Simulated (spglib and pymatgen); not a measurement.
**Ce(CoSi)2: a form to analyse**

A powder of Ce(CoSi)₂ is tetragonal.

Simulated powder pattern, Cu Kα, λ = 1.54184 Å (kinematic, ideal powder, no thermal factors, no anomalous dispersion; the 18 strongest lines at most, above 1 %, up to 2θ = 90°):

```csv
2θ (°),I/Imax (%)
24.10,44
31.56,5.7
36.16,56
36.94,100
37.91,15
45.24,43
51.91,11
53.39,14
59.24,26
60.45,15
65.91,13
67.83,19
72.51,11
77.55,6.0
78.02,21
78.62,6.6
81.02,3.6
89.74,3.4
```

**Question.** Assign Miller indices and find the cell.

**Answer.** Centring I, a = b = 4.0086 Å, c = 9.4943 Å, α = β = γ = 90.00°. Lines: 24.10° (101), 31.56° (110), 36.16° (103), 36.94° (112), 37.91° (004), 45.24° (200), 51.91° (211), 53.39° (105), 59.24° (213), 60.45° (204), 65.91° (220), 67.83° (116), 72.51° (215), 77.55° (303), 78.02° (312), 78.62° (224), 81.02° (008), 89.74° (305). The structure behind the pattern has space group I4/mmm (No. 139); the lines alone need not fix it.

Coordinates from mp-3437 of the Materials Project (computed, not measured). By spglib and pymatgen, symprec 0.01 Å.
